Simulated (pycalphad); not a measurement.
**Phase fractions of Sn-9.22Zr (at.%)**

Computed with pycalphad from the COST 507 light-alloy database (1999), at 1 atm. These are 1990s assessments: newer ones move some temperatures and phases. Phase fractions are per mole of atoms.

```csv
T (°C),liquid,SN2ZR
1007,1.000,-
967,(withheld),(withheld)
927,0.922,0.078
887,0.891,0.109
847,0.867,0.133
807,0.847,0.153
767,0.831,0.169
727,0.817,0.183
687,0.805,0.195
647,0.795,0.205
607,0.786,0.214
567,0.778,0.222
527,(withheld),(withheld)
487,0.765,0.235
447,0.759,0.241
407,0.754,0.246
367,0.749,0.251
327,0.745,0.255
287,0.741,0.259
247,0.737,0.263
```

**Question.** What belongs in the gaps?

**Answer.** 
- 967, liquid: 0.961
- 967, SN2ZR: 0.039
- 527, liquid: 0.771
- 527, SN2ZR: 0.229

Database names, with the compositions (at.%) that they take in these runs: SN2ZR: Sn 67 Zr 33.
